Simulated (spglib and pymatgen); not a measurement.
This cell was written in a non-standard basis with a shifted origin.

```xyz
32
Lattice="-2.4801 10.5873 -8.5229 6.4968 -2.5076 8.5229 1.0261 2.5076 -8.5229" Properties=species:S:1:pos:R:3 pbc="T T T"
Ba     4.6663     8.3840    -5.7264
Ba     1.9785    10.7741   -11.6063
Ba     5.7190     1.9952     0.8814
Ba     3.0313     4.3853    -4.9985
F      5.9791    -1.0758     4.9537
F      3.9094     2.1328    -1.1376
F      5.6005     5.1095    -2.3053
F      0.6887     5.6167    -3.7107
F      3.4116     6.6629    -3.5044
F      1.3274     1.0910    -1.1010
F     -0.5139     7.1526    -7.0142
F      0.7380     5.7336    -9.7483
F      3.2600     3.5987     1.3025
F      0.5437     3.2439    -5.3863
F      0.4628     9.5434    -9.4994
F     -0.6521    10.2836   -11.9191
F      2.0971     7.6598    -8.4196
F     -1.5604     9.3830    -7.8861
F      1.7352     3.3863    -2.8388
F      3.7882    10.6365    -9.5872
F      4.8172     2.3544     3.4366
F      1.8543     7.9073    -5.6386
F      1.8529     4.9934    -7.3287
F      3.3358     5.1308    -1.1010
F      3.1725     0.7502     1.3672
F      4.8626     2.8778    -3.6451
F      0.6571    12.0331   -13.8615
F      2.8350     9.8915    -7.0798
Tb     0.7107     9.0635    -7.2724
Tb     2.0028     3.2151    -0.5734
Tb     4.6687     7.0466    -1.6286
Tb    -0.5359     3.7058    -3.4525
```

What is the symmetry of this crystal? Give space group, standard cell and sites.

Triclinic, point group -1, Pearson symbol aP32; the primitive cell holds 32 atoms. Sites, in one of the equivalent choices of origin:

Space group P-1 (No. 2); a = 7.523 Å, b = 8.808 Å, c = 8.943 Å, α = 102.21°, β = 96.59°, γ = 113.46°

```tsv
atom	site	symmetry	x	y	z
Ba	2i	1	0.7120	0.2342	0.4573
Ba	2i	1	0.2987	0.3159	0.7674
Tb	2i	1	0.2297	0.7821	0.0619
Tb	2i	1	0.1744	0.2620	0.2759
F	2i	1	0.9099	0.0349	0.3062
F	2i	1	0.5979	0.3724	0.0043
F	2i	1	0.2399	0.0465	0.1413
F	2i	1	0.0896	0.7562	0.2693
F	2i	1	0.1213	0.3896	0.5028
F	2i	1	0.8707	0.2792	0.2039
F	2i	1	0.5109	0.3715	0.2985
F	2i	1	0.3136	0.1784	0.4676
F	2i	1	0.0957	0.2403	0.0146
F	2i	1	0.3070	0.5477	0.2896
F	2i	1	0.5192	0.1021	0.7180
F	1d	-1	0.5000	0.0000	0.0000
F	1c	-1	0.0000	0.5000	0.0000
```

The structure is the DFT-relaxed one (GGA, GGA+U or r2SCAN) of Materials Project entry mp-622591. By spglib and pymatgen, symprec 0.01 Å.
